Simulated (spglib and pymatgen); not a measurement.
# Lu₂Pt₂O₇: one structure

The cell below is in an arbitrary setting: basis, origin, orientation and order of atoms are not standard.

```
Lu2Pt2O7
1.0
    5.02217     0.00000     5.02217
    0.00000     5.02217    -5.02217
   -5.02217     5.02217     0.00000
Lu O Pt
4 14 4
Direct
  0.16809   0.00976   0.52693
  0.16809   0.50976   0.02693
  0.66809   0.50976   0.52693
  0.16809   0.50976   0.52693
  0.57353   0.10432   0.68237
  0.76265   0.35432   0.37149
  0.04309   0.63476   0.65193
  0.32353   0.35432   0.93237
  0.32353   0.91520   0.37149
  0.57353   0.66520   0.12149
  0.01265   0.66520   0.12149
  0.76265   0.91520   0.37149
  0.01265   0.10432   0.68237
  0.57353   0.66520   0.68237
  0.76265   0.35432   0.93237
  0.29309   0.38476   0.40193
  0.32353   0.91520   0.93237
  0.01265   0.10432   0.12149
  0.16809   0.00976   0.02693
  0.66809   0.50976   0.02693
  0.66809   0.00976   0.52693
  0.66809   0.00976   0.02693
```

Q: Reduce this cell to its standard setting and name the space group.

A: Cubic, point group m-3m, Pearson symbol cF88; the primitive cell holds 22 atoms. Sites, in one of the equivalent choices of origin:

Space group Fd-3m, origin choice 1 (No. 227); a = b = c = 10.044 Å, α = β = γ = 90.00°

| atom | site | symmetry | x | y | z |
|---|---|---|---|---|---|
| Lu | 16c | .-3m | 0.1250 | 0.1250 | 0.1250 |
| Pt | 16d | .-3m | 0.6250 | 0.6250 | 0.6250 |
| O | 48f | 2.mm | 0.0000 | 0.0000 | 0.2804 |
| O | 8a | -43m | 0.0000 | 0.0000 | 0.0000 |

Structure: Materials Project mp-753414, relaxed with DFT. Analysis: spglib and pymatgen, 0.01 Å.
